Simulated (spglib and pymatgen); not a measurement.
Space group P-62m (No. 189); a = b = 7.316 Å, c = 4.452 Å, α = β = 90.00°, γ = 120.00°

| atom | site | symmetry | x | y | z |
|---|---|---|---|---|---|
| Gd | 3f | m2m | 0.0000 | 0.5739 | 0.0000 |
| Mg | 3g | m2m | 0.7567 | 0.7567 | 0.5000 |
| Ga | 1a | -62m | 0.0000 | 0.0000 | 0.0000 |
| Ga | 2d | -6.. | 0.3333 | 0.6667 | 0.5000 |

Problem. Generate every atomic position in the conventional cell.

Solution. 9 atoms, in fractional coordinates:

| atom | x | y | z |
|---|---|---|---|
| Gd | 0.0000 | 0.5739 | 0.0000 |
| Gd | 0.4261 | 0.4261 | 0.0000 |
| Gd | 0.5739 | 0.0000 | 0.0000 |
| Mg | 0.0000 | 0.2433 | 0.5000 |
| Mg | 0.2433 | 0.0000 | 0.5000 |
| Mg | 0.7567 | 0.7567 | 0.5000 |
| Ga | 0.0000 | 0.0000 | 0.0000 |
| Ga | 0.3333 | 0.6667 | 0.5000 |
| Ga | 0.6667 | 0.3333 | 0.5000 |

Coordinates from mp-574004 of the Materials Project (computed, not measured). (spglib and pymatgen; tolerance 0.01 Å.)
